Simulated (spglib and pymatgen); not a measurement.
```cif
data_Br2La10Sb6
_chemical_formula_sum 'La10 Sb6 Br2'
_space_group_name_H-M_alt 'P63/mcm'
_space_group_IT_number 193
_space_group_name_Hall '-P 6c 2'
_cell_length_a 9.66985
_cell_length_b 9.66985
_cell_length_c 6.81944
_cell_angle_alpha 90.000
_cell_angle_beta 90.000
_cell_angle_gamma 120.000
loop_
_atom_site_label
_atom_site_type_symbol
_atom_site_symmetry_multiplicity
_atom_site_Wyckoff_symbol
_atom_site_fract_x
_atom_site_fract_y
_atom_site_fract_z
_atom_site_occupancy
La1 La 6 g 0.27531 0.27531 0.75000 1
La2 La 4 d 0.33333 0.66667 0.00000 1
Sb1 Sb 6 g 0.38262 0.38262 0.25000 1
Br1 Br 2 b 0.00000 0.00000 0.00000 1
```

Describe the stacking of atomic layers parallel to (001) and the surface mesh of an ideal cut.

Surface mesh 9.670 Å × 9.670 Å, angle 120.0°, area 80.98 Å². The stacking repeats (up to a lateral shift) every 6.819 Å. Layers (atoms within 0.1 Å grouped), per mesh:

| layer | height (Å) | atoms | gap to next (Å) |
|---|---|---|---|
| 1 | 0.00 | Br La2 | 1.70 |
| 2 | 1.70 | La3 Sb3 | 1.70 |
| 3 | 3.41 | Br La2 | 1.70 |
| 4 | 5.11 | La3 Sb3 | 1.70 |

Coordinates from mp-29684 of the Materials Project (computed, not measured). By spglib and pymatgen, symprec 0.01 Å.
